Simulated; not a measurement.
A run for the program: R-CCSD(T)/aug-cc-pV(D+d)Z on CHN (SMILES C#N) with ghost functions, monomers drawn apart or pushed together. Files ending in .json are basis or fitting sets from the Basis Set Exchange.

Input for the program:
```yaml
crystal:
  periodic: [false, false, false]
  atoms:
    - {symbol: C, position_ang: [-0.05293376, 0.00930346, 4.95726558]}
    - {symbol: N, position_ang: [1.07140620, 0.20921176, 5.05890416]}
    - {symbol: H, position_ang: [-1.09771241, -0.17764288, 4.85226387]}
basis:
  gaussian:
    orbitals: aug-cc-pV_D+d_Z.json
    ghost_atoms:
      - {symbol: P, position_ang: [-0.64709614, -0.62449912, 0.24138544]}
      - {symbol: H, position_ang: [0.13737804, 0.54746837, 0.10940676]}
      - {symbol: H, position_ang: [0.47675753, -1.48112632, 0.33871366]}
      - {symbol: H, position_ang: [-0.79517423, -0.80731467, -1.15684505]}
magnetization: {spin_polarized: false}
correlation: {method: ccsd_t, electrons: outside_noble_gas}
scf: {lower_state_search: off}
```

Output:

```
WARN dft: RAYON_NUM_THREADS=2 ignored (pool sized by the plan → 2); use --threads N
Functional definition: HF
these checks for a lower state are left out or cut short: stability, starts, cluster_reference, orbital_swaps, neighbouring_geometries, increment
integrals: 0.16 GiB planned
984 factors; integrals over basis functions are off by at most 1.2e-3 eV
mean field: 0.18 GiB planned
mean field evaluation 1: about -2525.6864 eV, gradient 2.8e1 eV
mean field evaluation 2: about -2525.6892 eV, gradient 2.8e1 eV
mean field evaluation 4: about -2527.5825 eV, gradient 2.6e0 eV
mean field evaluation 8: about -2527.6122 eV, gradient 1.3e-4 eV
mean field -2527.61221622 eV, -92.8880356691 hartree, gradient 1.1e-6 eV, S^2 0.000000; 0 other end points of the search recorded, 0 dependent functions left out
2 core orbitals not correlated
reference -2527.61221622 eV, -92.8880356691 hartree; 5, 5 occupied and 107, 107 virtual orbitals, 984 factors
second order -7.97086959 eV of doubles, -0.00000000 eV of singles
coupled cluster: 0.49 GiB planned
cycle   1  -7.85552949 eV  change    1.2e-1 eV  update   7.6e-2
cycle   2  -8.13231489 eV  change   -2.8e-1 eV  update   2.4e-2
cycle   3  -8.20084966 eV  change   -6.9e-2 eV  update   1.2e-2
cycle   4  -8.20232424 eV  change   -1.5e-3 eV  update   3.1e-3
cycle   5  -8.20541884 eV  change   -3.1e-3 eV  update   1.2e-3
cycle   6  -8.20577905 eV  change   -3.6e-4 eV  update   2.6e-4
cycle   7  -8.20581141 eV  change   -3.2e-5 eV  update   6.9e-5
cycle   8  -8.20585605 eV  change   -4.5e-5 eV  update   1.9e-5
cycle   9  -8.20586201 eV  change   -6.0e-6 eV  update   5.6e-6
perturbative correction -0.35818396 eV, -0.0131630177 hartree
Total energy: -2536.17626219 eV, -93.2027585535 hartree
Checks for a lower state left out: stability, starts, cluster_reference, orbital_swaps, neighbouring_geometries, increment
```

The calculation finished and met its thresholds.

Cost: about 7 core-seconds (a rough figure).
